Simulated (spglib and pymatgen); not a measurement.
```cif
data_Tb3Te6Tl3
_chemical_formula_sum 'Tb3 Tl3 Te6'
_space_group_name_H-M_alt 'R-3m :H'
_space_group_IT_number 166
_space_group_name_Hall '-R 3 2"'
_cell_length_a 4.46425
_cell_length_b 4.46425
_cell_length_c 24.40313
_cell_angle_alpha 90.000
_cell_angle_beta 90.000
_cell_angle_gamma 120.000
loop_
_atom_site_label
_atom_site_type_symbol
_atom_site_symmetry_multiplicity
_atom_site_Wyckoff_symbol
_atom_site_fract_x
_atom_site_fract_y
_atom_site_fract_z
_atom_site_occupancy
Tb1 Tb 3 a 0.00000 0.00000 0.00000 1
Tl1 Tl 3 b 0.00000 0.00000 0.50000 1
Te1 Te 6 c 0.00000 0.00000 0.26192 1
```

Problem. What layers does a cut along (012) meet, and what is the surface unit cell?

Solution. Surface mesh 4.464 Å × 8.533 Å, angle 90.0°, area 38.09 Å². The stacking repeats (up to a lateral shift) every 3.686 Å. Layers (atoms within 0.1 Å grouped), per mesh:

```
layer  height (Å)  atoms  gap to next (Å)
-----  ----------  -----  ---------------
1            0.00     Te             0.18
2            0.18     Te             1.75
3            1.93  Tl Tb             1.75
```

The structure is the DFT-relaxed one (GGA, GGA+U or r2SCAN) of Materials Project entry mp-999121. Worked out with spglib and pymatgen to 0.01 Å.
